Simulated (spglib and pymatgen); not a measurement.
# VIr: one structure

```yaml
crystal:
  lattice:
    - [3.57974, -3.87258, 0.00000]
    - [3.57974, 3.87258, 0.00000]
    - [0.00000, 0.00000, 3.96012]
  atoms:
    - { symbol: V, position: [0.00000, 0.00000, 0.00000] }
    - { symbol: V, position: [0.50000, 0.50000, 0.00000] }
    - { symbol: V, position: [0.21491, 0.78509, 0.50000] }
    - { symbol: V, position: [0.78509, 0.21491, 0.50000] }
    - { symbol: Ir, position: [0.50000, 0.00000, 0.00000] }
    - { symbol: Ir, position: [0.00000, 0.50000, 0.00000] }
    - { symbol: Ir, position: [0.27712, 0.27712, 0.50000] }
    - { symbol: Ir, position: [0.72288, 0.72288, 0.50000] }
```

Question: Give the reciprocal lattice vectors (with 2π) and the volume of the Brillouin zone.

Answer: rows in 1/Å:
```
 0.8776  -0.8112   0.0000
 0.8776   0.8112   0.0000
 0.0000   0.0000   1.5866
```

Zone volume 2.259 Å⁻³.

Question: How many irreducible k-points remain of a Γ-centred 6×6×8 mesh, with time reversal?

Answer: 65 of 288.

Coordinates from mp-1079131 of the Materials Project (computed, not measured). By spglib and pymatgen, symprec 0.01 Å.
